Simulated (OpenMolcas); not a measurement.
System: Fe(Br)(NMe2)(OH2)2, isolated, at a loosely converged GFN2-xTB geometry, the same for all spins.

```xyz
17

Fe     0.0000     0.0000     0.0000
Br     0.9702     0.8502    -1.8708
N      1.0637    -1.2228     1.1844
C      2.3349    -1.8541     0.9683
C      0.5454    -1.5091     2.4928
H      3.0760    -1.5298     1.7146
H      2.2552    -2.9512     1.0440
H      2.7077    -1.5995    -0.0230
H      0.4063    -2.5919     2.6465
H      1.2299    -1.1543     3.2791
H     -0.4182    -1.0101     2.6211
O     -1.5362    -1.4582    -1.1466
H     -1.3205    -2.3704    -0.9369
H     -1.2917    -1.3212    -2.0704
O     -1.3744     1.7354     0.9574
H     -2.2888     1.6716     0.6696
H     -1.0538     2.6048     0.6998
```

Parameters from SA-CASSCF(6,5) on the 3d orbitals, ANO-RCC-VDZP on Fe, N, O and ANO-RCC-VDZ on Br, C, H, scalar-relativistic DKH2, RICD integrals (OpenMolcas):

```yaml
B (Racah): 1120 cm⁻¹
C (Racah): 4171 cm⁻¹
one_electron_ligand_field_levels: 0, 991, 3350, 4060, 5830 cm⁻¹
```

The parameters are least-squares fits to the active-space integrals of the highest spin's orbitals (rms remainder 389 cm⁻¹), not to the state energies.

Task: List the lowest spin-free CASSCF states.

Result: 
| state | orbital degeneracy | energy (cm⁻¹) |
|---|---|---|
| quintet (non-degenerate) | 1 | 0.0 |
| quintet (non-degenerate) | 1 | 1040 |
| quintet (non-degenerate) | 1 | 3410 |
| quintet (non-degenerate) | 1 | 4040 |
| quintet (non-degenerate) | 1 | 5520 |
| triplet (non-degenerate) | 1 | 20850 |
| triplet (non-degenerate) | 1 | 21320 |
| triplet (non-degenerate) | 1 | 21630 |
| triplet (non-degenerate) | 1 | 21990 |

Ligand-to-metal charge-transfer configurations lie outside the minimal active space. All energies are vertical, at one fixed geometry that need not be a minimum. CASSCF on this space leaves out dynamic correlation. The species was generated by rule and need not be a known compound.
